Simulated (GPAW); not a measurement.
# 1T-GeClI monolayer in an electric field

Wanted: the out-of-plane polarisability of 1T-GeClI monolayer.

Program: GPAW 26.7.0. Level of theory: GPAW, PAW setups; layer in a repeated cell with vacuum, relaxation of atoms and in-plane cell, in the first sound run; inputs show where later runs differ. Results are calculated unless marked as measured.

### Step 1. The structure

The cell holds 3 atoms: 1 I, 1 Ge and 1 Cl. Its edges and angles: a = 3.684 Å, b = 3.684 Å, c = 18.301 Å, α = 90.0°, β = 90.0°, γ = 120.0°. Vacuum lies along c.

### Step 2. Relaxation

Forces are removed first; all later runs use this geometry.

File run.py:

```python
import json
import numpy as np
from ase import Atoms
from ase.filters import FrechetCellFilter
from ase.optimize import BFGS
from gpaw import GPAW, PW

slab = Atoms(
    ['I', 'Ge', 'Cl'],
    positions=[
        [1.84214, 1.06356, 8.00000],
        [0.00000, 0.00000, 9.40637],
        [-0.00000, 2.12711, 10.30080]],
    cell=[[3.68427, 0.0, 0.0], [-1.84214, 3.19067, 0.0], [0.0, 0.0, 18.3008]],
    pbc=[True, True, True])

slab.calc = GPAW(mode=PW(600), xc='PBE', kpts={'size': (9, 9, 1), 'gamma': True},
                 occupations={'name': 'fermi-dirac', 'width': 0.05}, nbands='200%',
                 convergence={'density': 1e-05}, maxiter=200,
                 symmetry={'tolerance': 1e-3}, txt='slab.txt')
result = {}
# The in-plane cell is free; stress needs a cell that repeats along all three vectors
path = []
opt = BFGS(FrechetCellFilter(slab, mask=[1, 1, 0, 0, 0, 1]), maxstep=0.2)
opt.attach(lambda: path.append((slab.get_potential_energy(), slab.positions.tolist(), slab.get_forces().tolist())))
result['relaxed'] = bool(opt.run(fmax=0.02, steps=45))
result['path'] = path
result['cell'] = slab.cell.tolist()
print('in-plane lattice', slab.cell.cellpar().round(4)[[0, 1, 5]])
energy = slab.get_potential_energy()
fermi = slab.calc.get_fermi_level()
v = slab.calc.get_electrostatic_potential().mean((0, 1)) - fermi
n = slab.calc.get_pseudo_density().mean((0, 1))
L = slab.cell[2, 2]
z = np.arange(len(v)) * L / len(v)
low, high = slab.positions[:, 2].min(), slab.positions[:, 2].max()
below, above = np.interp([low - 5.8, high + 5.8], z, v)
slopes = [np.interp(x, z, np.gradient(v, z)) for x in (low - 5.8, high + 5.8)]
eps = np.array([[slab.calc.get_eigenvalues(k, s) for k in range(len(slab.calc.get_ibz_k_points()))]
                for s in range(slab.calc.get_number_of_spins())]) - fermi
top, bottom = eps[eps < 0].max(), eps[eps > 0].min()
dipole = slab.get_dipole_moment()[2]
print(f'energy {energy:.4f} eV, Fermi level {fermi:.4f} eV, dipole {dipole:.5f} e A')
print(f'potential 5.8 A off the faces, from the Fermi level: lower {below:.4f} eV, upper {above:.4f} eV')
print(f'slope of the potential there: lower {slopes[0]:.5f}, upper {slopes[1]:.5f} eV/A')
print(f'nearest levels on the mesh: {top:.4f} and {bottom:.4f} eV')
print('magnetic moment', round(slab.get_magnetic_moment(), 3))
result.update(energy=energy, fermi=fermi, dipole=dipole, below=below, above=above, slopes=slopes, edges=[top, bottom],
              z=z.tolist(), v=v.tolist(), n=n.tolist(), positions=slab.positions.tolist(),
              forces=slab.get_forces(apply_constraint=False).tolist(), moments=slab.get_magnetic_moments().tolist())
json.dump(result, open('result.json', 'w'))
```

The run is started by

```sh
> OMP_NUM_THREADS=1 OPENBLAS_NUM_THREADS=1 python run.py
```

What it wrote:

```text
Step          Energy          fmax
BFGS:    0       -5.953942        6.197234
BFGS:    1       -7.476753        3.989894
BFGS:    2       -9.135860        1.392249
BFGS:    3       -9.405750        0.660099
BFGS:    4       -9.450615        0.347689
BFGS:    5       -9.455921        0.292094
BFGS:    6       -9.459916        0.201080
BFGS:    7       -9.464204        0.147625
BFGS:    8       -9.466085        0.110641
BFGS:    9       -9.466827        0.115747
BFGS:   10       -9.467569        0.134906
BFGS:   11       -9.468878        0.136358
BFGS:   12       -9.470562        0.098798
BFGS:   13       -9.471673        0.037826
BFGS:   14       -9.472023        0.010783
in-plane lattice [  4.1226   4.1226 120.0001]
energy -9.4720 eV, Fermi level -1.9757 eV, dipole -0.07555 e A
potential 5.8 A off the faces, from the Fermi level: lower 4.9306 eV, upper 5.1110 eV
slope of the potential there: lower -0.05129, upper -0.05111 eV/A
nearest levels on the mesh: -1.5417 and 1.0542 eV
magnetic moment 0.0
```

The job ended after 5.8 min (1 thread of AMD EPYC 7B13 (Zen 3), shared host; peak memory 0.38 GiB).

Numbers from this step:

```
dipole along the normal                    : -0.07555 e·Å
levels nearest the Fermi level on the mesh : -1.542, 1.054 eV from the Fermi level
```

Table of electrostatic potential energy of an electron (without an applied field's), less the Fermi level, planar mean by z:

```tsv
z (Å)	electrostatic potential energy of an electron (without an applied field's), less the Fermi level, planar mean (eV)
0.0	5.02
0.5	5.00
1.0	4.97
1.5	4.94
2.0	4.92
2.5	4.89
3.0	4.87
3.5	4.84
4.0	4.81
4.5	4.78
5.0	4.74
5.5	4.62
6.0	4.20
6.5	2.41
7.0	-4.25
7.5	-14.7
8.0	-8.06
8.5	-1.65
9.0	-5.26
9.5	-9.58
10.0	-3.55
10.5	-7.55
11.0	-5.71
11.5	2.84
12.0	4.86
12.5	5.22
13.0	5.27
13.5	5.26
14.0	5.24
14.5	5.22
15.0	5.19
15.5	5.16
16.0	5.14
16.5	5.11
17.0	5.09
17.5	5.06
18.0	5.04
```

Table of pseudo valence density, planar mean by z:

```tsv
z (Å)	pseudo valence density, planar mean (e/Å³)
3.5	1.4e-5
4.0	6.4e-5
4.5	2.9e-4
5.0	0.00130
5.5	0.00588
6.0	0.0261
6.5	0.103
7.0	0.251
7.5	0.133
8.0	0.281
8.5	0.227
9.0	0.193
9.5	0.0610
10.0	0.302
10.5	0.360
11.0	0.322
11.5	0.145
12.0	0.0303
12.5	0.00569
13.0	0.00109
13.5	2.1e-4
14.0	4.2e-5
14.5	9.0e-6
```

The relaxation lowered the energy of the cell by 3.52 eV (energies extrapolated to zero smearing; the optimiser's log prints free energies). The largest force left on a free atom is 0.0058 eV/Å.

### Step 3. The slab's potential

The work function is the vacuum plateau of the electrostatic potential less the Fermi level; a dipole layer lets the two faces have plateaus of their own.

This step: GPAW, PAW setups; slab in vacuum (GPAW 26.7.0).

The cell differs from the one that the last finished run ended in (c 18.301 → 19.177 Å).

run.py: that of step 2 with these lines changed.

```diff
@@ -3,4 +3,2 @@
 from ase import Atoms
-from ase.filters import FrechetCellFilter
-from ase.optimize import BFGS
 from gpaw import GPAW, PW
@@ -10,21 +8,14 @@
     positions=[
-        [1.84214, 1.06356, 8.00000],
-        [0.00000, 0.00000, 9.40637],
-        [-0.00000, 2.12711, 10.30080]],
-    cell=[[3.68427, 0.0, 0.0], [-1.84214, 3.19067, 0.0], [0.0, 0.0, 18.3008]],
-    pbc=[True, True, True])
+        [2.06129, 1.19009, 8.00000],
+        [-0.00000, 0.00000, 9.83776],
+        [0.00000, 2.38016, 11.17703]],
+    cell=[[4.12257, 0.0, 0.0], [-2.06129, 3.57025, 0.0], [0.0, 0.0, 19.177]],
+    pbc=[True, True, False])
 
-slab.calc = GPAW(mode=PW(600), xc='PBE', kpts={'size': (9, 9, 1), 'gamma': True},
+slab.calc = GPAW(mode=PW(400), xc='PBE', kpts={'size': (9, 9, 1), 'gamma': True},
                  occupations={'name': 'fermi-dirac', 'width': 0.05}, nbands='200%',
                  convergence={'density': 1e-05}, maxiter=200,
+                 poissonsolver={'dipolelayer': 'xy'},
                  symmetry={'tolerance': 1e-3}, txt='slab.txt')
 result = {}
-# The in-plane cell is free; stress needs a cell that repeats along all three vectors
-path = []
-opt = BFGS(FrechetCellFilter(slab, mask=[1, 1, 0, 0, 0, 1]), maxstep=0.2)
-opt.attach(lambda: path.append((slab.get_potential_energy(), slab.positions.tolist(), slab.get_forces().tolist())))
-result['relaxed'] = bool(opt.run(fmax=0.02, steps=45))
-result['path'] = path
-result['cell'] = slab.cell.tolist()
-print('in-plane lattice', slab.cell.cellpar().round(4)[[0, 1, 5]])
 energy = slab.get_potential_energy()
```

What it wrote:

```text
energy -9.4381 eV, Fermi level -2.0649 eV, dipole -0.05523 e A
potential 5.8 A off the faces, from the Fermi level: lower 4.6304 eV, upper 5.3182 eV
slope of the potential there: lower -0.00011, upper 0.00012 eV/A
nearest levels on the mesh: -1.6019 and 0.9956 eV
magnetic moment 0.0
```

Run time: 12 s. Hardware: 1 thread; peak memory 0.21 GiB.

Numbers from this step:

```
dipole along the normal                    : -0.05523 e·Å
levels nearest the Fermi level on the mesh : -1.602, 0.9956 eV from the Fermi level
upper work function                        : 5.318 eV
lower work function                        : 4.630 eV
upper ionisation energy                    : 6.920 eV
```

Table of electrostatic potential energy of an electron (without an applied field's), less the Fermi level, planar mean by z:

```tsv
z (Å)	electrostatic potential energy of an electron (without an applied field's), less the Fermi level, planar mean (eV)
0	4.97
1	4.63
2	4.63
3	4.63
4	4.63
5	4.62
6	4.49
7	1.87
8	-15.1
9	-1.67
10	-8.97
11	-8.65
12	3.26
13	5.24
14	5.31
15	5.32
16	5.32
17	5.32
18	5.32
19	5.15
```

Pseudo valence density, planar mean against z:

```tsv
z (Å)	pseudo valence density, planar mean (e/Å³)
0.00	1.3e-6
0.43	1.3e-6
1.07	-1.3e-6
1.49	-1.3e-6
2.13	1.3e-6
2.56	1.5e-6
2.98	2.1e-6
3.62	4.6e-6
4.05	1.9e-5
4.69	1.4e-4
5.11	4.9e-4
5.54	0.00176
6.18	0.0119
6.61	0.0415
7.24	0.201
7.67	0.234
8.10	0.145
8.74	0.263
9.16	0.216
9.80	0.0190
10.23	0.242
10.87	0.370
11.29	0.317
11.72	0.243
12.36	0.0382
12.78	0.00902
13.42	0.00107
13.85	2.6e-4
14.28	6.5e-5
14.92	9.3e-6
15.34	3.2e-6
15.98	-8.1e-7
16.41	-1.1e-6
16.83	-1.2e-6
17.47	1.2e-6
17.90	1.3e-6
18.54	-1.3e-6
18.96	-1.3e-6
```

The layer is gapped, so the Fermi level lies somewhere inside the gap, set by smearing and numerics, and these work functions are no property of the material; the band edges below the vacuum level are. The potential is flat to 1.2e-4 eV/Å where it is read, so the vacuum is wide enough.

### Step 4. In a field

A uniform field along the normal polarises the slab; the atoms stay fixed, so this is the electronic response alone.

run.py: that of step 3 with these lines changed.

```diff
@@ -4,2 +4,3 @@
 from gpaw import GPAW, PW
+from gpaw.external import ConstantElectricField
 
@@ -18,2 +19,3 @@
                  poissonsolver={'dipolelayer': 'xy'},
+                 external=ConstantElectricField(-0.2, [0, 0, 1]),
                  symmetry={'tolerance': 1e-3}, txt='slab.txt')
```

What it wrote:

```text
energy -9.4573 eV, Fermi level -2.0576 eV, dipole -0.13521 e A
potential 5.8 A off the faces, from the Fermi level: lower 4.1236 eV, upper 5.7859 eV
slope of the potential there: lower -0.00010, upper 0.00012 eV/A
nearest levels on the mesh: -1.5694 and 1.0226 eV
magnetic moment 0.0
```

Elapsed: 28 s, on 1 thread; peak memory 0.29 GiB.

This step gave:

| Item | Value |
| --- | --- |
| dipole along the normal | -0.1352 e·Å |
| levels nearest the Fermi level on the mesh | -1.569, 1.023 eV from the Fermi level |
| potential below the slab, the applied field's own ramp left out | 4.124 eV from the Fermi level |
| potential above the slab, the applied field's own ramp left out | 5.786 eV from the Fermi level |

The electrostatic potential energy of an electron (without an applied field's), less the Fermi level, planar mean by z:

z (Å), electrostatic potential energy of an electron (without an applied field's), less the Fermi level, planar mean (eV) and a bar from the least value:
```
      0.0        5.0 #############################
      0.5        4.1 ############################
      1.0        4.1 ############################
      1.5        4.1 ############################
      2.0        4.1 ############################
      2.5        4.1 ############################
      3.0        4.1 ############################
      3.5        4.1 ############################
      4.0        4.1 ############################
      4.5        4.1 ############################
      5.0        4.1 ############################
      5.5        4.1 ############################
      6.0        4.0 ###########################
      6.5        3.5 ###########################
      7.0        1.4 ########################
      7.5       -6.1 #############
      8.0      -15.3 
      8.5       -6.9 ############
      9.0       -1.7 ###################
      9.5       -6.3 #############
     10.0       -8.9 #########
     10.5       -3.2 #################
     11.0       -8.4 ##########
     11.5       -3.8 ################
     12.0        3.7 ###########################
     12.5        5.4 #############################
     13.0        5.7 ##############################
     13.5        5.8 ##############################
     14.0        5.8 ##############################
     14.5        5.8 ##############################
     15.0        5.8 ##############################
     15.5        5.8 ##############################
     16.0        5.8 ##############################
     16.5        5.8 ##############################
     17.0        5.8 ##############################
     17.5        5.8 ##############################
     18.0        5.8 ##############################
     18.5        5.8 ##############################
     19.0        5.4 #############################
```

Force by atom:

```tsv
atom	x (eV/Å)	y (eV/Å)	z (eV/Å)	size
I1	0.0000	0.0000	0.0178	0.0178
Ge2	0.0000	0.0000	-0.0592	0.0592
Cl3	0.0000	0.0000	0.0420	0.0420
```

The dipole is now -0.135 e Å, against -0.055 in the run without a field.

### Step 5. In a field

run.py: that of step 4 with these lines changed.

```diff
@@ -19,3 +19,3 @@
                  poissonsolver={'dipolelayer': 'xy'},
-                 external=ConstantElectricField(-0.2, [0, 0, 1]),
+                 external=ConstantElectricField(-0.1, [0, 0, 1]),
                  symmetry={'tolerance': 1e-3}, txt='slab.txt')
```

What it wrote:

```text
energy -9.4457 eV, Fermi level -2.0908 eV, dipole -0.09559 e A
potential 5.8 A off the faces, from the Fermi level: lower 4.4064 eV, upper 5.5815 eV
slope of the potential there: lower -0.00011, upper 0.00012 eV/A
nearest levels on the mesh: -1.5558 and 1.0391 eV
magnetic moment 0.0
```

The job ended after 27 s (1 thread; peak memory 0.3 GiB).

Numbers from this step:

* dipole along the normal: -0.09559 e·Å
* levels nearest the Fermi level on the mesh: -1.556, 1.039 eV from the Fermi level
* potential below the slab, the applied field's own ramp left out: 4.406 eV from the Fermi level
* potential above the slab, the applied field's own ramp left out: 5.582 eV from the Fermi level

Table of electrostatic potential energy of an electron (without an applied field's), less the Fermi level, planar mean by z:

```tsv
z (Å)	electrostatic potential energy of an electron (without an applied field's), less the Fermi level, planar mean (eV)
0.0	4.99
0.5	4.41
1.0	4.41
1.5	4.41
2.0	4.41
2.5	4.41
3.0	4.41
3.5	4.41
4.0	4.41
4.5	4.40
5.0	4.40
5.5	4.38
6.0	4.27
6.5	3.79
7.0	1.68
7.5	-5.92
8.0	-15.2
8.5	-6.82
9.0	-1.67
9.5	-6.30
10.0	-8.89
10.5	-3.27
11.0	-8.48
11.5	-3.98
12.0	3.49
12.5	5.19
13.0	5.50
13.5	5.57
14.0	5.58
14.5	5.58
15.0	5.58
15.5	5.58
16.0	5.58
16.5	5.58
17.0	5.58
17.5	5.58
18.0	5.58
18.5	5.58
19.0	5.29
```

The dipole is now -0.0956 e Å, against -0.055 in the run without a field.

### Step 6. Field on

run.py: that of step 5 with these lines changed.

```diff
@@ -19,3 +19,3 @@
                  poissonsolver={'dipolelayer': 'xy'},
-                 external=ConstantElectricField(-0.1, [0, 0, 1]),
+                 external=ConstantElectricField(-0.05, [0, 0, 1]),
                  symmetry={'tolerance': 1e-3}, txt='slab.txt')
```

What it wrote:

```text
energy -9.4414 eV, Fermi level -2.1069 eV, dipole -0.07577 e A
potential 5.8 A off the faces, from the Fermi level: lower 4.5473 eV, upper 5.4788 eV
slope of the potential there: lower -0.00011, upper 0.00012 eV/A
nearest levels on the mesh: -1.5498 and 1.0464 eV
magnetic moment 0.0
```

Run time: 27 s. Hardware: 1 thread; peak memory 0.3 GiB.

Electrostatic potential energy of an electron (without an applied field's), less the Fermi level, planar mean against z:

z (Å), electrostatic potential energy of an electron (without an applied field's), less the Fermi level, planar mean (eV) and a bar from the least value:
```
      0.0        5.0 #############################
      0.5        4.5 #############################
      1.0        4.5 #############################
      1.5        4.5 #############################
      2.0        4.5 #############################
      2.5        4.5 #############################
      3.0        4.5 #############################
      3.5        4.5 #############################
      4.0        4.5 #############################
      4.5        4.5 #############################
      5.0        4.5 #############################
      5.5        4.5 #############################
      6.0        4.4 ############################
      6.5        3.9 ############################
      7.0        1.8 #########################
      7.5       -5.8 ##############
      8.0      -15.1 
      8.5       -6.8 ############
      9.0       -1.6 ####################
      9.5       -6.3 #############
     10.0       -8.9 #########
     10.5       -3.3 #################
     11.0       -8.5 ##########
     11.5       -4.1 ################
     12.0        3.4 ###########################
     12.5        5.1 #############################
     13.0        5.4 ##############################
     13.5        5.5 ##############################
     14.0        5.5 ##############################
     14.5        5.5 ##############################
     15.0        5.5 ##############################
     15.5        5.5 ##############################
     16.0        5.5 ##############################
     16.5        5.5 ##############################
     17.0        5.5 ##############################
     17.5        5.5 ##############################
     18.0        5.5 ##############################
     18.5        5.5 ##############################
     19.0        5.2 ##############################
```

[end of part 1 of 2]

[Logs are printed without paths, hosts, clocks, repeated set-up lines and the standing remarks that a program may print on its own settings, such as how far it seeks lower states.]

[Hosts, paths, dates, database ids (printed as entryN), source tags and the programs' standing remarks are cut or masked in the printed files.]
